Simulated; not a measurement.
The pair A = CHN (SMILES C#N) (first 3 atoms), B = AsH3 (SMILES [AsH3]); geometry from B3LYP-D3(BJ)/def2-TZVP.
(charge 0, multiplicity 1):
```
atom    x (Å)    y (Å)    z (Å)
----  -------  -------  -------
C      0.6796   0.2139  -0.3960
N      1.2349   0.0147   0.5863
H      0.1602   0.3996  -1.3091
As    -0.1062  -0.0805   3.7093
H      1.1167   0.8218   3.7975
H      0.7493  -1.3324   3.5744
H     -0.1859  -0.2243   5.2290
```

Correlated levels freeze the cores. Filled d and f shells under p-block atoms count as core. MP2 and its Hartree–Fock in aug-cc-pVQZ are density fitted.

The values were computed with an electronic-structure code (Gaussian basis) for Hartree–Fock, density functionals and correlated methods. Values without a source in brackets are computed.

The counterpoise-corrected interaction energy is E(AB) − E(A in the pair's basis) − E(B in the pair's basis). Total energies (hartree):

| level | AB | A in the pair's basis | B in the pair's basis |
|---|---|---|---|
| HF/aug-cc-pVTZ | -2328.8836129 | -92.9100652 | -2235.9736267 |
| MP2/aug-cc-pVTZ | -2329.3954397 | -93.2590094 | -2236.1340774 |
| HF/aug-cc-pVQZ | -2328.8925040 | -92.9154703 | -2235.9771192 |
| MP2/aug-cc-pVQZ | -2329.4333249 | -93.2840326 | -2236.1468518 |
| MP2/aug-cc-pVDZ | -2329.2151525 | -93.1811685 | -2236.0318939 |
| CCSD(T)/aug-cc-pVDZ | -2329.2692048 | -93.2029925 | -2236.0645245 |

Q: Work out the counterpoise-corrected interaction energy at the basis-set limit: extrapolate the MP2 correlation part as X⁻³, take Hartree–Fock from the larger set, and add the CCSD(T) − MP2 difference of aug-cc-pVDZ.

A: 
1. Differences (1 hartree = 627.509 kcal/mol): HF/aug-cc-pVTZ 0.050; MP2/aug-cc-pVTZ -1.476; HF/aug-cc-pVQZ 0.054; MP2/aug-cc-pVQZ -1.531; MP2/aug-cc-pVDZ -1.312; CCSD(T)/aug-cc-pVDZ -1.059.
2. Correlation parts, MP2 less HF: -1.526 in aug-cc-pVTZ (X = 3), -1.585 in aug-cc-pVQZ (X = 4).
3. Limit (4³·(-1.585) − 3³·(-1.526))/(4³ − 3³) = -1.628; with HF/aug-cc-pVQZ it gives -1.574.
4. CCSD(T) less MP2 in aug-cc-pVDZ: 0.252.
Result: -1.32 kcal/mol, against -1.48 at MP2/aug-cc-pVTZ. It is an estimate of this method's limit, not of the exact value.

The program is a code for electronic structure.
